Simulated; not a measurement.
Input (RI-MP2/def2-TZVPPD):
A basis named .json is the Basis Set Exchange file of that set.

Input for the program:
```yaml
crystal:
  periodic: [false, false, false]
  atoms:
    - {symbol: Au, position_ang: [-0.00000000, -0.00000000, -0.01933333]}
    - {symbol: H, position_ang: [0.00000000, 0.00000000, 1.52733346]}
basis:
  gaussian:
    orbitals: def2-TZVPPD.json
    fitting: {mean_field: def2-universal-jkfit, correlation: def2-TZVPPD-RIFIT.json}
total_charge: 1
magnetization: {spin_polarized: true, initial_magnetization: 1}
correlation: {method: mp2, electrons: outside_noble_gas}
```

End of the output:

```
integrals: 0.01 GiB planned
265 factors; integrals over basis functions are off by at most 1.0e0 eV
232 factors; integrals over basis functions are off by at most 7.2e-1 eV
mean field: 0.10 GiB planned
mean field evaluation 1: about -3670.4729 eV, gradient 3.3e1 eV
mean field evaluation 2: about -3672.7451 eV, gradient 2.4e1 eV
mean field evaluation 4: about -3674.4043 eV, gradient 1.2e0 eV
mean field evaluation 8: about -3674.4242 eV, gradient 3.3e-6 eV
mean field evaluation 16: about -3673.5313 eV, gradient 3.5e0 eV
mean field evaluation 32: about -3674.4057 eV, gradient 5.2e-1 eV
mean field -3674.42416158 eV, -135.0325973239 hartree, gradient 3.3e-6 eV, S^2 0.771487; 5 other end points of the search recorded, 0 dependent functions left out
4 core orbitals not correlated
reference -3674.42416158 eV, -135.0325973239 hartree; 6, 5 occupied and 66, 67 virtual orbitals, 232 factors
second order -9.79070318 eV of doubles, -0.00000000 eV of singles
Total energy: -3684.21486476 eV, -135.3923990294 hartree
```

This state (charge 1, doublet) is run at the relaxed geometry of the species with charge 0 and multiplicity 1.
